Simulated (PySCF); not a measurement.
Gas-phase reaction: 4 C₂F₅ = 3 C₂F₆ + 2 CF

Method: PySCF energies plus ideal-gas RRHO corrections (1 bar). † marks an energy on the PBE0/def2-TZVP geometry and frequencies; other levels use their own. MP2 and CCSD(T) freeze the core. 6-31G* has spherical d functions here. Open shells (unrestricted): C₂F₅ (multiplicity 2), CF (multiplicity 2, electronic degeneracy 4); the rest are closed-shell singlets. Spin-orbit splitting is ignored; it lowers the true energy and changes the entropy of CF. B3LYP is the form with VWN-RPA correlation. C₂F₅: computed as isolated molecules; such fragments, hydroxides, amides, oligomers or adducts are transient or little studied in the gas. MP2 isn't extrapolated to the basis-set limit; its ΔH°(298 K) is 55.4 kJ in def2-SVP and 57.2 kJ in def2-TZVPP. CCSD(T) isn't extrapolated to the basis-set limit. The harmonic model lacks anharmonicity and excited electronic states, which grow with temperature; levels with a mode under 35 cm⁻¹ are left out. Internal rotation in C₂F₅, C₂F₆ is treated as a harmonic vibration of one conformer, which makes the entropy rough.

ΔH° and ΔS° at 298 K: B3LYP/6-31G* 84 kJ, 58 J/K; BLYP/def2-TZVP† 103 kJ, 59 J/K; CCSD(T)/def2-SVP† 34 kJ, 59 J/K; HF/def2-TZVP† 72 kJ, 59 J/K; M06-2X/def2-TZVP† 72 kJ, 59 J/K; MP2/def2-SVP† 55 kJ, 59 J/K.

Problem. With the heat capacities included, give log10 K (1 bar) at 600, 1000, 1800, 2000, 2500 K from B3LYP/6-31G*, BLYP/def2-TZVP†, CCSD(T)/def2-SVP†, HF/def2-TZVP†, M06-2X/def2-TZVP†, MP2/def2-SVP†.

Solution. 
```csv
T (K),B3LYP/6-31G*,BLYP/def2-TZVP†,CCSD(T)/def2-SVP†,HF/def2-TZVP†,M06-2X/def2-TZVP†,MP2/def2-SVP†
600,-4.3,-5.9,0.1,-3.2,-3.2,-1.7
1000,-1.4,-2.3,1.2,-0.7,-0.7,0.1
1800,0.4,-0.1,1.9,0.8,0.8,1.3
2000,0.6,0.2,2.0,1.0,1.0,1.4
2500,1.0,0.7,2.1,1.3,1.3,1.7
```
